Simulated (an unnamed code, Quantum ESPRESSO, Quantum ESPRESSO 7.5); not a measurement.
# Band edges of Nb2NOF MXene, 1 layer under strain

Wanted: deformation of the bands of Nb2NOF MXene, 1 layer, driven from Python.

Program: Quantum ESPRESSO 7.5. Level of theory: plane-wave DFT, PBE, GBRV ultrasoft pseudopotentials (geometry by the unnamed code with PAW datasets; geometry under PBE). Results are calculated unless marked as measured.

Report form: the programs' logs are mostly left out.

## Step 1: The structure

The cell holds 5 atoms: 1 F, 2 Nb, 1 N and 1 O. Cell: a = 3.079 Å, b = 3.079 Å, c = 19.627 Å, α = 90.0°, β = 90.0°, γ = 120.0°. It derives from Nb2NOF. Vacuum lies along c.

## Step 2: Relaxation with the unnamed code

The geometry comes first, from a plane-wave PAW code, so that the later runs on this slab share one structure.

The input, input.yaml:

```yaml
crystal:
  lattice:
    - [3.079076, 0.0, 0.0]
    - [-1.539538, 2.6665580362, 0.0]
    - [0.0, 0.0, 19.6268703433]
  atoms:
    - { symbol: F, position: [0.3333333333, 0.6666666667, 0.3821291866] }
    - { symbol: Nb, position: [0.6666666667, 0.3333333333, 0.4337348252] }
    - { symbol: "N", position: [0.0, 0.0, 0.4956357465] }
    - { symbol: Nb, position: [0.3333333333, 0.6666666667, 0.5575366678] }
    - { symbol: O, position: [0.6666666667, 0.3333333333, 0.6178708134] }
kpoints:
  mp_grid: { grid: [12, 12, 1] }
hamiltonian:
  xc: pbe
scf:
  occupations: { method: fermi_dirac, width: 0.05 }
  convergence: { dr2_threshold: 1.0e-08 }
efield:
  axis: 3
  dipole_correction: true
  ramp_position: 0.97
  ramp_width: 0.04
relax:
  f_tol: 0.01
  cell: { fix: [c, alpha, beta] }
output:
  write_potential: true
  write_density: true
  volumetric_format: npy
```

Launch:

```sh
$ dft run input.yaml --threads 4 --pin off --max-ram 8192MiB --backend cpu --events-out ev --progress --plain --runs-dir out
```

The job ended after 23 s (4 threads of Arm Neoverse V2, shared host; peak memory 0.49 GiB; 87 s of CPU time).

Step by step:

```csv
step,energy less that of the first step (eV),largest force component (eV/Å),pressure (GPa),volume (Å³)
1,0.0000,6.9595,5.46,161.15
2,-1.3178,1.2991,2.15,170.61
3,-1.4448,0.5005,0.22,168.47
4,-1.4521,0.2377,0.03,169.41
5,-1.4537,0.0707,-0.13,169.95
6,-1.4542,0.1005,0.11,169.53
7,-1.4541,0.0046,-0.04,169.77
8*,-1.4699,0.0064,0.12,169.77
9,-1.4697,0.0043,0.02,170.11
10*,-1.4701,0.0044,0.02,170.11
```

Relaxation steps marked * repeat the geometry before them on a plane-wave basis chosen anew for their cell, so energy and pressure can jump there. Relaxation step 6 was tried and not accepted.

```csv
cell as run,before,after,change
a (Å),3.079,3.164,+2.7 %
b (Å),3.079,3.164,+2.7 %
```

The atoms that moved most (Å, along periodic axes as changes of fractional coordinates times the final cell, across vacuum about the mean position):

```csv
atom,dx,dy,dz,length
Nb2,0.000,0.000,0.202,0.202
F1,0.000,0.000,-0.185,0.185
O5,0.000,0.000,-0.101,0.101
Nb4,0.000,0.000,0.043,0.043
N3,0.000,0.000,0.041,0.041
```

Final coordinates:

```xyz
5
Lattice="3.1635 0.0000 0.0000 -1.5818 2.7397 0.0000 0.0000 0.0000 19.6269" Properties=species:S:1:pos:R:3
F     0.0000    1.8265    7.3148
Nb    1.5818    0.9132    8.7149
N     0.0000    0.0000    9.7686
Nb    0.0000    1.8265   10.9858
O     1.5818    0.9132   12.0261
```

This step gave:

- free energy: -10868.2041 eV
- energy at zero smearing: -10868.1990 eV
- smearing term TS: 0.01020 eV
- Fermi energy: 1.912 eV
- symmetry operations: 6
- work function of the upper face: 5.463 eV
- work function of the lower face: 4.530 eV
- dipole along the normal: -0.04468 e·Å

## Step 3: The script

Under ESM bc1 levels count from the vacuum, or from the mean of the two vacuum levels where the sheet has a dipole, so band edges at unlike strains can be compared.

Level of this step: plane-wave DFT, PBE, GBRV ultrasoft pseudopotentials (Quantum ESPRESSO 7.5).

The input, run.py:

```python
import json
import numpy as np
from ase import Atoms
from ase.calculators.espresso import Espresso, EspressoProfile

profile = EspressoProfile(command='mpirun -n 4 pw.x -nk 4', pseudo_dir='../pseudo')
pseudopotentials = {'F': 'f_pbe_v1.4.uspp.F.UPF', 'N': 'n_pbe_v1.2.uspp.F.UPF', 'Nb': 'nb_pbe_v1.uspp.F.UPF', 'O': 'o_pbe_v1.2.uspp.F.UPF'}
system = {'ecutwfc': 40, 'ecutrho': 200, 'occupations': 'smearing', 'smearing': 'fd', 'degauss': 0.002}


def calculator(name, kpts, **extra):
    data = dict(control=dict(tprnfor=True, verbosity='high', disk_io='none'),
                system=system | extra,
                electrons=dict(conv_thr=1e-09, mixing_beta=0.4, mixing_mode='plain',
                               electron_maxstep=100))
    return Espresso(profile=profile, directory=name, pseudopotentials=pseudopotentials, kpts=kpts, input_data=data)


def centre(atoms):
    z = atoms.positions[:, 2]
    atoms.positions[:, 2] -= (z.max() + z.min()) / 2  # ESM wants the slab about z = 0
    return atoms

sheet = Atoms(
    ['F', 'Nb', 'N', 'Nb', 'O'],
    scaled_positions=[
        [0.3333333333, 0.6666666667, 0.3726937618],
        [0.6666666667, 0.3333333333, 0.4440291045],
        [0.0000000000, 0.0000000000, 0.4977141251],
        [0.3333333333, 0.6666666667, 0.5597319805],
        [0.6666666667, 0.3333333333, 0.6127382675]],
    cell=[
        [3.163519719943, 0.000000000000, 0.000000000000],
        [-1.581759859972, 2.739688442844, 0.000000000000],
        [0.000000000000, 0.000000000000, 19.626870343300]],
    pbc=True)

rows = []
for strain in [-0.03, -0.015, 0.0, 0.015, 0.03]:
    atoms = sheet.copy()
    atoms.set_cell(sheet.cell.array * [[1 + strain], [1 + strain], [1]], scale_atoms=True)
    atoms = centre(atoms)
    atoms.calc = calculator(f's{strain:+.3f}', (12, 12, 1), assume_isolated='esm', esm_bc='bc1', nbnd=26)
    energy = atoms.get_potential_energy()
    levels = np.array([atoms.calc.get_eigenvalues(kpt=i) for i in range(len(atoms.calc.get_ibz_k_points()))])
    top, bottom = levels[:, 21].max(), levels[:, 22].min()
    direct = (levels[:, 22] - levels[:, 21]).min()
    rows.append([strain, energy, top, bottom, direct])
    print(f'strain {strain:+.3f}: E = {energy:.5f} eV, valence top {top:.3f}, conduction bottom {bottom:.3f}, '
          f'gap {bottom - top:.3f}, least direct gap {direct:.3f} eV')

x, energy, top, bottom, direct = np.array(rows).T
area = np.linalg.norm(np.cross(*sheet.cell[:2]))
stiffness = np.polyfit(x, energy, 2)[0] / area * 16.0218  # C11 + C12, heights clamped
print(f'valence and conduction edges move by {np.polyfit(x, top, 1)[0]:.2f} and {np.polyfit(x, bottom, 1)[0]:.2f} eV per unit biaxial strain')
print(f'C11 + C12 with clamped heights: {stiffness:.1f} N/m')
json.dump(dict(rows=rows, stiffness=stiffness), open('result.json', 'w'))
```

Launch:

```sh
$ OMP_NUM_THREADS=1 python run.py
```

This step gave:

| Item | Value |
| --- | --- |
| biaxial stiffness | 392.9 N/m |

Band edge from the vacuum level against biaxial strain:

```csv
biaxial strain (%),valence top (eV),conduction bottom (eV)
-3.00,-3.86,-5.42
-1.50,-3.89,-5.42
0.00,-3.99,-5.42
1.50,-4.15,-5.43
3.00,-4.31,-5.44
```

The gap by biaxial strain:

```csv
biaxial strain (%),on the mesh (eV),least direct (eV)
-3.00,-1.56,0.0472
-1.50,-1.53,0.0303
0.00,-1.43,0.102
1.50,-1.29,0.063
3.00,-1.13,0.0306
```

Table of energy over the lowest by biaxial strain:

```csv
biaxial strain (%),energy over the lowest (meV)
-3.00,206
-1.50,49.2
0.00,0
1.50,46.1
3.00,176
```

## Step 4: The script: PBE, PseudoDojo norm-conserving

Level of this step: plane-wave DFT, PBE, PseudoDojo norm-conserving pseudopotentials (Quantum ESPRESSO 7.5).

run.py, as its differences from the input of step 3:

```diff
@@ -6,4 +6,4 @@
 profile = EspressoProfile(command='mpirun -n 4 pw.x -nk 4', pseudo_dir='../pseudo')
-pseudopotentials = {'F': 'f_pbe_v1.4.uspp.F.UPF', 'N': 'n_pbe_v1.2.uspp.F.UPF', 'Nb': 'nb_pbe_v1.uspp.F.UPF', 'O': 'o_pbe_v1.2.uspp.F.UPF'}
-system = {'ecutwfc': 40, 'ecutrho': 200, 'occupations': 'smearing', 'smearing': 'fd', 'degauss': 0.002}
+pseudopotentials = {'F': 'F.dojo-sr-pbe-0.4.1-standard.upf', 'N': 'N.dojo-sr-pbe-0.4.1-standard.upf', 'Nb': 'Nb.dojo-sr-pbe-0.4.1-standard.upf', 'O': 'O.dojo-sr-pbe-0.4.1-standard.upf'}
+system = {'ecutwfc': 74, 'ecutrho': 296, 'occupations': 'smearing', 'smearing': 'fd', 'degauss': 0.002}
```

Launch:

```sh
$ OMP_NUM_THREADS=1 python run.py
```

This step gave:

```
biaxial stiffness : 393.8 N/m
```

The band edge from the vacuum level by biaxial strain:

```csv
biaxial strain (%),valence top (eV),conduction bottom (eV)
-3.00,-3.87,-5.41
-1.50,-3.89,-5.41
0.00,-3.99,-5.42
1.50,-4.15,-5.43
3.00,-4.32,-5.44
```

Gap against biaxial strain:

```csv
biaxial strain (%),on the mesh (eV),least direct (eV)
-3.00,-1.55,0.0501
-1.50,-1.52,0.0274
0.00,-1.43,0.0992
1.50,-1.28,0.066
3.00,-1.12,0.0338
```

Energy over the lowest against biaxial strain:

```csv
biaxial strain (%),energy over the lowest (meV)
-3.00,211
-1.50,51.9
0.00,0
1.50,43.6
3.00,172
```

## Step 5: The arithmetic

Under equal strain ε in the plane, E = A (C11 + C12) ε². From the points at ±1.5 %: d²E/dε² = (49.20 + 46.11 − 2 × 0.00) meV / 0.015² = 424 eV, and 424/(2 × 8.667 Å²) × 16.02 = 391 N/m.

## Step 6: Summary of results

```yaml
c11_c12_heights_clamped_pbe_gbrv_ultrasoft: 393 N/m
c11_c12_heights_clamped_pbe_pseudodojo_norm_conserving: 394 N/m
```

In words: The sheet's biaxial stiffness comes to 393 N/m (PBE, GBRV ultrasoft). The bands overlap at every strain: the sheet is a metal, and edges by band count are no gaps. Heights are clamped under strain, which makes a sheet with several atomic planes too stiff. Semilocal gaps are too small. The sheet carries a dipole, so the two faces have unlike vacuum levels and the zero lies between them. Spin-orbit coupling is left out; depending on the atoms that carry the levels of interest, it can split and shift them by tens to hundreds of meV.

[Logs are printed without paths, hosts, clocks, repeated set-up lines and the standing remarks that a program may print on its own settings, such as how far it seeks lower states.]

[Hosts, paths, dates, database ids (printed as entryN), source tags and the programs' standing remarks are cut or masked in the printed files.]

[Maps of the electrostatic potential energy from the unnamed code leave out the sawtooth potential of an applied field or a dipole correction, so their vacuum need not be flat; planar profiles and work functions include it.]
